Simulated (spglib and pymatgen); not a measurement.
Space group P6₂22 (No. 180); a = 4.8062 Å, b = 4.8062 Å, c = 6.5864 Å, α = 90.00°, β = 90.00°, γ = 120.00°

```tsv
atom	site	symmetry	x	y	z
Nb	3d	222	0.5000	0.0000	0.5000
Si	6j	..2	0.3163	0.1582	0.1667
```

### Question
List the strongest reflections for Fe Kα radiation (λ = 1.93735 Å).

### Answer
Simulated powder pattern, Fe Kα, λ = 1.93735 Å (kinematic, ideal powder, no thermal factors, no anomalous dispersion; the 30 strongest lines at most, above 1 %, up to 2θ = 90°):

```
2θ (°)  d (Å)  I/Imax (%)         hkl
------  -----  ----------  ----------
26.92   4.162         8.7  (1 0 -1 0)
31.96   3.519          70  (1 0 -1 1)
44.06   2.583          30  (1 0 -1 2)
47.54   2.403          15  (1 1 -2 0)
50.82   2.258         100  (1 1 -2 1)
52.36   2.195          34      (0003)
55.48   2.081          17  (2 0 -2 0)
59.85   1.942         2.1  (1 0 -1 3)
59.87   1.941          62  (1 1 -2 2)
73.40   1.621         8.5  (1 1 -2 3)
76.01   1.573         2.7  (2 1 -3 0)
78.49   1.531         5.9  (1 0 -1 4)
78.55   1.530          11  (2 1 -3 1)
79.78   1.510          12  (2 0 -2 3)
86.06   1.420         8.8  (2 1 -3 2)
88.56   1.387         2.9  (3 0 -3 0)
```

Coordinates from mp-2478 of the Materials Project (computed, not measured). By spglib and pymatgen, symprec 0.01 Å.
